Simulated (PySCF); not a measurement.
Gas-phase reaction: 2 HBNH + 2 NH = B2H6 + 2 N2

Computed with PySCF (xtb for GFN2) and rigid-rotor harmonic-oscillator thermochemistry at 1 bar. † marks an energy on the PBE0/def2-TZVP geometry and frequencies; other levels use their own. CCSD(T) freezes the core. 6-31G* has spherical d functions here. Open shells (unrestricted): NH (multiplicity 3); the rest are closed-shell singlets. GFN2 has no spin-polarisation term. B3LYP is the form with VWN-RPA correlation. HBNH: computed as isolated molecules; such fragments, hydroxides, amides, oligomers or adducts are transient or little studied in the gas. CCSD(T) isn't extrapolated to the basis-set limit.

```csv
level,"ΔH°(298 K), kJ"
B3LYP/def2-TZVP†,-727
CCSD(T)/def2-TZVPP†,?
GFN2-xTB,-744
HF/6-31G*,?
M06-2X/def2-TZVP†,-768
PBE/def2-TZVP†,-780
PBE0/def2-QZVP†,-733
PBE0/def2-TZVP,?
LDA/def2-TZVP†,-854
ωB97M-V/def2-TZVP†,?
```

Problem. What belongs in the gaps?

Solution. 
- CCSD(T)/def2-TZVPP†, ΔH°(298 K), kJ: -765
- HF/6-31G*, ΔH°(298 K), kJ: -504
- PBE0/def2-TZVP, ΔH°(298 K), kJ: -745
- ωB97M-V/def2-TZVP†, ΔH°(298 K), kJ: -770
